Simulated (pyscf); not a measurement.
H₂N–Si(NH₂)(SH)–I (SMILES N[Si](N)(S)I) + H₂ (SMILES [H][H]) → H₂N–SiH(NH₂)–I (SMILES N[SiH](N)I) + H₂S (SMILES S), a four-centre exchange (singlet surface; S–Si, H–H broken, H–Si, H–S formed). Structures and frequencies: ωB97X-D3(BJ)/def2-SVP in PySCF. Energies in kJ/mol from the separated reactants.

AM1 to PM7: differences of heats of formation from MOPAC, which are fitted to 298 K values and so differ in kind from electronic energies by zero-point and thermal terms. 

**Question.** Quick AM1 single points give ΔE‡ = 201.2 kJ/mol and ΔE = +30.3 kJ/mol. What does ωB97M-D3(BJ)/def2-TZVP give, and how far is the quick result from it?

**Answer.** ωB97M-D3(BJ)/def2-TZVP gives ΔE‡ = 229.6 kJ/mol and ΔE = +44.8 kJ/mol. AM1 lies 28.4 kJ/mol under it in the barrier and 14.6 kJ/mol under it in the reaction energy, so on this step it does not hold to within 12.6 kJ/mol. ωB97M-D3(BJ)/def2-TZVP has limits of its own. One saddle was located; it need not be the lowest between these sides. In the def2 sets elements past Kr carry core potentials, without spin-orbit coupling.
